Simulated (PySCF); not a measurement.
Gas-phase reaction: 2 BF(OH)2 + 2 BF2 = 4 H + 4 BOF + F2

Energies from PySCF, thermal terms from the rigid-rotor harmonic-oscillator model, ideal gas at 1 bar. † marks an energy on the PBE0/def2-TZVP geometry and frequencies; other levels use their own. CCSD(T) freezes the core. 6-31G* has spherical d functions here. Open shells (unrestricted): BF2 (multiplicity 2), H (multiplicity 2); the rest are closed-shell singlets. B3LYP is the form with VWN-RPA correlation. BF(OH)2: computed as isolated molecules; such fragments, hydroxides, amides, oligomers or adducts are transient or little studied in the gas. CCSD(T) isn't extrapolated to the basis-set limit.

```
level               ΔH°(298 K), kJ
------------------  --------------
B3LYP/6-31G*                   [?]
BLYP/def2-TZVP†               1506
CCSD(T)/def2-SVP†              [?]
HF/def2-TZVP†                 1618
M06-2X/def2-TZVP†              [?]
PBE/def2-SVP                  1565
PBE/def2-TZVP†                1553
PBE0/def2-QZVP†               1662
PBE0/def2-TZVP                1649
LDA/def2-TZVP†                1761
ωB97X-V/def2-TZVP†             [?]
```

Task: What belongs in the gaps?

Result: 
- B3LYP/6-31G*, ΔH°(298 K), kJ: 1558
- CCSD(T)/def2-SVP†, ΔH°(298 K), kJ: 1560
- M06-2X/def2-TZVP†, ΔH°(298 K), kJ: 1692
- ωB97X-V/def2-TZVP†, ΔH°(298 K), kJ: 1641
